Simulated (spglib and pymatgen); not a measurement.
Cs(MoS)$_{3}$ in P6₃/m

```cif
data_Cs2Mo6S6
_chemical_formula_sum 'Cs2 Mo6 S6'
_space_group_name_H-M_alt 'P63/m'
_space_group_IT_number 176
_space_group_name_Hall '-P 6c'
_cell_length_a 9.42293
_cell_length_b 9.42293
_cell_length_c 4.43097
_cell_angle_alpha 90.000
_cell_angle_beta 90.000
_cell_angle_gamma 120.000
loop_
_atom_site_label
_atom_site_type_symbol
_atom_site_symmetry_multiplicity
_atom_site_Wyckoff_symbol
_atom_site_fract_x
_atom_site_fract_y
_atom_site_fract_z
_atom_site_occupancy
Cs1 Cs 2 d 0.66667 0.33333 0.25000 1
Mo1 Mo 6 h 0.17204 0.14922 0.25000 1
S1 S 6 h 0.04519 0.32580 0.25000 1
```

Q: Which tensor components does the point group allow?

A: 
| Item | Value |
|---|---|
| Point group | 6/m |
| Centre of inversion | yes |
| Chiral (Sohncke) group | no |
| Spontaneous polarisation | forbidden |
| Dielectric tensor | 2 independent; non-zero ε11, ε22, ε33 |
| Piezoelectric tensor | all zero |
| Elastic tensor | 5 independent; non-zero C11, C12, C13, C22, C23, C33, C44, C55, C66 |

(Cartesian frame: a along x, b in the xy plane; Voigt indices.)

The structure is the DFT-relaxed one (GGA, GGA+U or r2SCAN) of Materials Project entry mp-561682. (spglib and pymatgen; tolerance 0.01 Å.)
